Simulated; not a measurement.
A geometry optimisation was started from the structure below. [Al(Me)(OSiH3)2]+, multiplicity 2.

```xyz
15

Al     0.2564     0.3501     0.3161
C      1.0249     1.7060     1.5541
H      1.7395     1.2839     2.2659
H      0.2792     2.3131     2.0168
H      1.6543     2.4360     0.9383
O     -0.8839     0.8154    -0.8258
Si    -1.9766     1.2050    -1.9856
H     -3.2957     0.8986    -1.4697
H     -1.6407     0.4786    -3.1782
H     -1.8119     2.6630    -2.2056
O      0.6503    -1.2941     0.4464
Si     0.9045    -2.8862     0.5116
H     -0.2851    -3.5883     0.9052
H      1.9799    -3.0500     1.5206
H      1.4048    -3.3311    -0.8101
```
Charge +1, spin multiplicity 2.

Task: Where does a relaxation with PBE0/def2-TZVP, unrestricted as run take it?

Result: After 46 energy evaluations the energy has fallen by 14.0 kcal/mol and the intended bonds are there, in a shape that is planar with angles of 106°, 106° and 148°. The end point (C1): minimum.

Final distances Al1–C2 2.224 Å, Al1–O6 1.629 Å, Al1–O11 1.629 Å; angles at Al1 106, 106, 148°.

No other multiplicity that converged ends lower. At the end point <S²> = 0.76. Bonds are judged by distance (1.2 times the sum of covalent radii, 1.32 for bridging hydrogen, 1.5 where pieces are held stiffly; atoms across a flat four-ring of two O, N, S or halogen bridges, and doubly bridged s-block atoms, are not joined).
